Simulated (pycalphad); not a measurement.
All values are pycalphad results on the COST 507 light-alloy database (1999) (1 atm), not direct measurements. The data set is of 1999 and partly superseded. Not assessed as a whole: an extrapolation from subsystems, which can miss ternary compounds. Amounts are mole fractions of atoms. Diffusion is slow at the low end, where real alloys seldom reach equilibrium.

Question: Give the equilibrium state of Al-12.95Fe-11.7Cu-2.661Mg (wt.%) at 400 K.

Answer: FCC_A1, fraction 0.489, with <0.01 Fe, 0.02 Cu, 0.05 Mg wt.%; AL13FE4, fraction 0.306, with 38.9 Fe, no Cu, no Mg wt.%; SPHASE, fraction 0.135, with no Fe, 44.8 Cu, 17.1 Mg wt.%; ALCU_THETA, fraction 0.070, with no Fe, 54.1 Cu, no Mg wt.%.

Question: Give the equilibrium state of Al-12.95Fe-11.7Cu-2.661Mg (wt.%) at 1100 K.

Answer: LIQUID, fraction 0.740, with 2.4 Fe, 16.3 Cu, 3.7 Mg wt.%; AL13FE4, fraction 0.260, with 39.5 Fe, no Cu, no Mg wt.%.

Database names, with the compositions (at.%) that they take in these runs: AL13FE4: Al 76 Fe 24; ALCU_THETA: Al 67 Cu 32; SPHASE: Al 50 Cu 25 Mg 25. FCC_A1 is fcc. An entry "none" or "no" means that the model of the phase leaves that element out.
